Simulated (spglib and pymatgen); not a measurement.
Space group Pmmn, origin choice 1 (No. 59); a = 4.025 Å, b = 4.771 Å, c = 8.027 Å, α = 90.00°, β = 90.00°, γ = 90.00°

```
atom  site  symmetry       x       y       z
----  ----  --------  ------  ------  ------
La      2a       mm2  0.0000  0.0000  0.8697
N       2a       mm2  0.0000  0.0000  0.3690
O       2a       mm2  0.0000  0.0000  0.5224
O       2b       mm2  0.5000  0.0000  0.0280
O       4e       m..  0.0000  0.2271  0.2875
```

**Question.** Do the factor-group analysis of the Γ-point phonons.

**Answer.** Point group mmm, 12 atoms in the primitive cell, 36 modes. Γ = 6Ag + B1g + 5B2g + 6B3g + Au + 6B1u + 6B2u + 5B3u. Acoustic: B1u + B2u + B3u. IR active: 5B1u + 5B2u + 4B3u. Raman active: 6Ag + B1g + 5B2g + 6B3g. Silent: Au. (Labels as in phonopy's character tables, standard setting.)

Coordinates from mp-1222947 of the Materials Project (computed, not measured). Worked out with spglib and pymatgen to 0.01 Å.
